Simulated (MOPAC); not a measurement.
Job for MOPAC: PM7 on CH6Si2 (SMILES C[Si][SiH3]), a point of a torsion scan.

```
PM7 1SCF PRECISE CHARGE=0 THREADS=1
CH6Si2

C      1.73673819 1     0.00630239 1     0.12543404 1
Si     0.15953270 1     0.46580296 1    -0.88960111 1
Si    -0.09901033 1    -1.12085161 1    -2.52540360 1
H      2.42505329 1    -0.66078334 1    -0.39257559 1
H      2.29241012 1     0.89649825 1     0.41252634 1
H      1.43847599 1    -0.48918814 1     1.04818158 1
H      0.70479557 1    -2.30817056 1    -2.87105553 1
H     -0.14900405 1    -0.36005315 1    -3.78917167 1
H     -1.45720393 1    -1.66608666 1    -2.33906833 1
```

It printed:

```
*******************************************************************************
 **                                                                           **
 **                              MOPAC v23.2.5                                **
 **                                                                           **
 *******************************************************************************
 ** MOPAC's Digital Object Identifier: https://doi.org/10.5281/zenodo.6511958 **
 **                                                                           **
 ** Please cite the open-source release paper for use of this MOPAC version:  **
 ** J. E. Moussa and J. J. P. Stewart (2026)                                  **
 ** MOPAC: An open-source semiempirical molecular orbital program             **
 ** J. Open Source Softw., 11(119), 8025, https://doi.org/10.21105/joss.08025 **
 *******************************************************************************

                              PM7 CALCULATION RESULTS

 *******************************************************************************
 *  PM7        - The PM7 Hamiltonian to be used
 *
 *
 *
 *                 CHARGE ON SYSTEM = 0
 *
 *
 *
 *  PRECISE    - TIGHTER CRITERIA TO BE USED
 *  1SCF       - DO 1 SCF AND THEN STOP
 *  THREADS=1  - MULTI-THREADING NOT USED
 *  T=         - A TIME OF 172800.0 SECONDS REQUESTED
 *  DUMP=N     - RESTART FILE WRITTEN EVERY 7200.0 SECONDS REQUESTED
 *******************************************************************************
PM7 1SCF PRECISE CHARGE=0 THREADS=1
 CH6Si2

   ATOM   CHEMICAL          X               Y               Z
  NUMBER   SYMBOL      (ANGSTROMS)     (ANGSTROMS)     (ANGSTROMS)

     1       C          1.73673819  *   0.00630239  *   0.12543404  *
     2      Si          0.15953270  *   0.46580296  *  -0.88960111  *
     3      Si         -0.09901033  *  -1.12085161  *  -2.52540360  *
     4       H          2.42505329  *  -0.66078334  *  -0.39257559  *
     5       H          2.29241012  *   0.89649825  *   0.41252634  *
     6       H          1.43847599  *  -0.48918814  *   1.04818158  *
     7       H          0.70479557  *  -2.30817056  *  -2.87105553  *
     8       H         -0.14900405  *  -0.36005315  *  -3.78917167  *
     9       H         -1.45720393  *  -1.66608666  *  -2.33906833  *



          CARTESIAN COORDINATES

    NO.       ATOM           X           Y           Z

     1         C          1.7367      0.0063      0.1254
     2        Si          0.1595      0.4658     -0.8896
     3        Si         -0.0990     -1.1209     -2.5254
     4         H          2.4251     -0.6608     -0.3926
     5         H          2.2924      0.8965      0.4125
     6         H          1.4385     -0.4892      1.0482
     7         H          0.7048     -2.3082     -2.8711
     8         H         -0.1490     -0.3601     -3.7892
     9         H         -1.4572     -1.6661     -2.3391

 General Reference for PM7:
 "Optimization of Parameters for Semiempirical Methods VI: More Modifications to the
 NDDO Approximations and Re-optimization of Parameters", J. J. P. Stewart, J. Mol. Mod., 1:32, 19 (2013)
 https://link.springer.com/article/10.1007/s00894-012-1667-x

           Empirical Formula: C H6 Si2  =     9 atoms



      MOLECULAR POINT GROUP   :   C1


      RHF CALCULATION, NO. OF DOUBLY OCCUPIED LEVELS = 9


 -------------------------------------------------------------------------------
 PM7 1SCF PRECISE CHARGE=0 THREADS=1
 CH6Si2



     1SCF WAS SPECIFIED, SO BFGS WAS NOT USED
     SCF FIELD WAS ACHIEVED


                              PM7 CALCULATION
                                                       MOPAC v23.2.5 Linux




          FINAL HEAT OF FORMATION =         66.25347 KCAL/MOL =     277.20452 KJ/MOL


          COSMO AREA              =        130.70 SQUARE ANGSTROMS
          COSMO VOLUME            =        125.89 CUBIC ANGSTROMS

          IONIZATION POTENTIAL    =          9.090406 EV
          HOMO LUMO ENERGIES (EV) =         -9.090 -0.606
          NO. OF FILLED LEVELS    =          9
          MOLECULAR WEIGHT        =         74.2294         POINT GROUP:  C1

          MOLECULAR DIMENSIONS (Angstroms)

            Atom       Atom       Distance
            H     9    H     5     5.31015
            H     6    H     8     3.63673
            H     7   Si     2     2.80509


          SCF CALCULATIONS        =          1





   ATOM   CHEMICAL          X               Y               Z
  NUMBER   SYMBOL      (ANGSTROMS)     (ANGSTROMS)     (ANGSTROMS)

     1       C          1.73673819  *   0.00630239  *   0.12543404  *
     2      Si          0.15953270  *   0.46580296  *  -0.88960111  *
     3      Si         -0.09901033  *  -1.12085161  *  -2.52540360  *
     4       H          2.42505329  *  -0.66078334  *  -0.39257559  *
     5       H          2.29241012  *   0.89649825  *   0.41252634  *
     6       H          1.43847599  *  -0.48918814  *   1.04818158  *
     7       H          0.70479557  *  -2.30817056  *  -2.87105553  *
     8       H         -0.14900405  *  -0.36005315  *  -3.78917167  *
     9       H         -1.45720393  *  -1.66608666  *  -2.33906833  *

                             CARTESIAN COORDINATES

   1    C        1.736738190     0.006302390     0.125434040
   2   Si        0.159532700     0.465802960    -0.889601110
   3   Si       -0.099010330    -1.120851610    -2.525403600
   4    H        2.425053290    -0.660783340    -0.392575590
   5    H        2.292410120     0.896498250     0.412526340
   6    H        1.438475990    -0.489188140     1.048181580
   7    H        0.704795570    -2.308170560    -2.871055530
   8    H       -0.149004050    -0.360053150    -3.789171670
   9    H       -1.457203930    -1.666086660    -2.339068330


           Empirical Formula: C H6 Si2  =     9 atoms



      MOLECULAR POINT GROUP   :   C1


                  EIGENVALUES
 -25.37000 -18.95222 -14.24846 -14.12579 -13.41406 -12.57483 -12.49094 -10.84004
  -9.09041  -0.60573   0.62149   2.26453   2.38663   3.11694   5.54554   5.63782
   6.93603   7.85491  19.13415  19.46047  20.18920  20.39875  20.59575  22.77981
  23.10664  23.55494  23.80037  24.58307


              NET ATOMIC CHARGES AND DIPOLE CONTRIBUTIONS

  ATOM NO.   TYPE          CHARGE      No. of ELECS.   s-Pop       p-Pop       d-Pop
    1          C          -0.681107        4.6811     1.05156     3.62955
    2         Si           0.180339        3.8197     1.16252     2.58118     0.07596
    3         Si          -0.084118        4.0841     0.90914     3.08174     0.09324
    4          H           0.164778        0.8352     0.83522
    5          H           0.175998        0.8240     0.82400
    6          H           0.174511        0.8255     0.82549
    7          H           0.015293        0.9847     0.98471
    8          H           0.027325        0.9727     0.97267
    9          H           0.026981        0.9730     0.97302
 DIPOLE           X         Y         Z       TOTAL
 POINT-CHG.    -0.597     0.228    -0.255     0.688
 HYBRID         2.027    -1.527     0.491     2.585
 SUM            1.430    -1.299     0.236     1.947


          ATOMIC ORBITAL ELECTRON POPULATIONS

     Atom    s        px        py        pz      x^2-y^2     xz        z^2       yz        xy
    1  C   1.05156   1.21854   1.19040   1.22061
    2 Si   1.16252   0.85800   1.17906   0.54412   0.01508   0.01791   0.01328   0.01593   0.01376
    3 Si   0.90914   1.02323   1.02100   1.03751   0.01690   0.00615   0.01814   0.02878   0.02328
    4  H   0.83522
    5  H   0.82400
    6  H   0.82549
    7  H   0.98471
    8  H   0.97267
    9  H   0.97302

 **********************
 *                    *
 * JOB ENDED NORMALLY *
 *                    *
 **********************




 == MOPAC DONE ==
```

The run finished.

Cost: about 0.04 core-seconds (a rough figure).
